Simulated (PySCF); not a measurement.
Gas-phase reaction: 2 Br2 + C3H8 ⇌ 4 HBr + C3H4 (allene)

Energies from PySCF, thermal terms from the rigid-rotor harmonic-oscillator model, ideal gas at 1 bar. 'Table' is the NASA 1993 thermochemical table (part measured, part estimated). † marks an energy on the PBE0/def2-TZVP geometry and frequencies; other levels use their own. 6-31G* has spherical d functions here. All species are closed-shell singlets. B3LYP is the form with VWN-RPA correlation. Br: all electrons, no relativistic terms. The harmonic model lacks anharmonicity and excited electronic states, which grow with temperature; levels with a mode under 35 cm⁻¹ are left out. Internal rotation in C3H8 is treated as a harmonic vibration of one conformer, which makes the entropy rough.

ΔH° and ΔS° at 298 K: table 88 kJ, 277 J/K; B3LYP/6-31G* 123 kJ, 277 J/K; B3LYP/def2-TZVP† 69 kJ, 278 J/K; BLYP/def2-TZVP† 53 kJ, 278 J/K.

With the heat capacities included, give log10 K at 1200, 1600, 1800, 2000, 2500 K for each.


| T (K) | table | B3LYP/6-31G* | B3LYP/def2-TZVP† | BLYP/def2-TZVP† |
|---|---|---|---|---|
| 1200 | 11.1 | 9.7 | 12.1 | 12.8 |
| 1600 | 12.1 | 11.0 | 12.8 | 13.3 |
| 1800 | 12.5 | 11.5 | 13.1 | 13.5 |
| 2000 | 12.7 | 11.8 | 13.2 | 13.7 |
| 2500 | 13.1 | 12.4 | 13.5 | 13.9 |
Ten kJ in ΔG° is worth 0.44 decades in K at 1200 K and 0.21 at 2500 K. Holding ΔH° and ΔS° at their 298 K values would give 12.6 (table), 11.9 (B3LYP/6-31G*), 13.1 (B3LYP/def2-TZVP†) at 2500 K.
